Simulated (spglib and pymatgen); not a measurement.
Ba2PrSbO6: trigonal, a = 6.1684 Å, b = 6.1684 Å, c = 14.9752 Å, α = 90.00°, β = 90.00°, γ = 120.00°.

Compute d for (133) and (1 3 -2) and their interplanar angle.

d(133) = 1.420 Å, d(1 3 -2) = 1.453 Å, angle between normals 27.7°; both lie in the zone [-3 1 0].

Give the spacings of the planes (011) and (2 -1 -1) and the angle between them.

d(011) = 5.031 Å, d(2 -1 -1) = 3.021 Å, angle between normals 93.9°; both lie in the zone [0 1 -1].

Give the spacings of the planes (1 1 -1) and (-2 2 1) and the angle between them.

d(1 1 -1) = 3.021 Å, d(-2 2 1) = 2.629 Å, angle between normals 92.0°; both lie in the zone [314].

Coordinates from mp-6692 of the Materials Project (computed, not measured). By spglib and pymatgen, symprec 0.01 Å.
